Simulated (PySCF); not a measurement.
C4H7BO, SMILES C1(=CB(C1)O)C. Geometry optimised at PBE0-D3(BJ)/def2-SVP. The structure was generated by enumeration, and PubChem lists no compound with its InChIKey, so it may never have been made. Other conformers were not sampled.

Computed equilibrium geometry at PBE0-D3(BJ)/def2-SVP (PySCF confirms it by a frequency run) as Cartesian coordinates in Å, and its point group (one conformer of several):
point group Cs.
```xyz
13

C      0.0657    -2.3877     0.0000
C      0.0760    -0.9024     0.0000
C      1.0912     0.0032     0.0000
B      0.0190     1.1244     0.0000
O     -0.0269     2.4729     0.0000
C     -1.1410     0.0180     0.0000
H     -0.4806    -2.7630    -0.8818
H     -0.4806    -2.7630     0.8818
H      1.0787    -2.8141     0.0000
H      2.1673    -0.1914     0.0000
H      0.8499     2.8712     0.0000
H     -1.7828    -0.0655    -0.8942
H     -1.7828    -0.0655     0.8942
```
Charge 0, spin multiplicity 1.
